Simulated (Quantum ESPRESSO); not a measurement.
## How far to go with the SCF threshold: CsAu (P4mm, 2 atoms in the cell)

```
CELL_PARAMETERS angstrom
      4.30426     0.00000     0.00000
      0.00000     4.30426     0.00000
      0.00000     0.00000     4.30426
ATOMIC_POSITIONS crystal
  Cs 0.00000 0.00000 0.01162
  Au 0.50000 0.50000 0.50000
```

Computed with LDA (PZ), GBRV 1.5 ultrasoft (LDA) pseudopotentials (plane waves; Quantum ESPRESSO).

Base settings: ecutwfc = 40 Ry; ecutrho = 320 Ry; occupations = smearing; smearing = fd; degauss = 0.00147 Ry; potentials = {Cs: cs_lda_v1.uspp.F.UPF, Au: au_lda_v1.uspp.F.UPF}; K_POINTS = automatic 3 3 3 0 0 0; conv_thr = 1e-11 Ry; mixing_beta = 0.4.

The mesh stays at the base's, so the ladder's end is converged at best in this setting alone.

Only quantities that move along the ladder and can be compared are tabulated; the gap is left out on so coarse a mesh.

The count of work is k-points × plane waves × bands × iterations; it is no time. 

The starting cell comes from a database of computed structures (which also holds hypothetical and non-ambient phases and stackings), without a prior relaxation at this level. Its lattice was rescaled by up to half a per cent. One atom was moved a little off its site on purpose.

```tsv
conv_thr	free energy less the last step's (meV/atom)	largest difference of a force vector from the last step's (eV/Å)	count of work / last
0.0073 Ry	8.45	0.016	0.11
0.00073 Ry	0.62	0.005	0.16
7.3e-05 Ry	0.06	0.000	0.32
7.3e-06 Ry	0.00	0.000	0.42
7.3e-07 Ry	0.00	0.000	0.42
7.3e-08 Ry	0.00	0.000	0.47
7.3e-09 Ry	0.00	0.000	0.47
7.3e-10 Ry	0.00	0.000	0.68
1e-11 Ry	0.00	0.000	0.84
7.3e-12 Ry	0.00	0.000	0.84
7.3e-14 Ry	0.00	0.000	1.0
```

Coarsest conv_thr that holds the forces within 0.01 eV/Å of the last step, with all finer ones: 0.00073 Ry, at 0.16 of the last step's count of work; the step before is off by 0.016 eV/Å.

Coarsest conv_thr that holds the free energy within 0.5 meV/atom of the last step, with all finer ones: 7.3e-05 Ry, at 0.32 of the last step's count of work; the step before is off by 0.62 meV/atom.
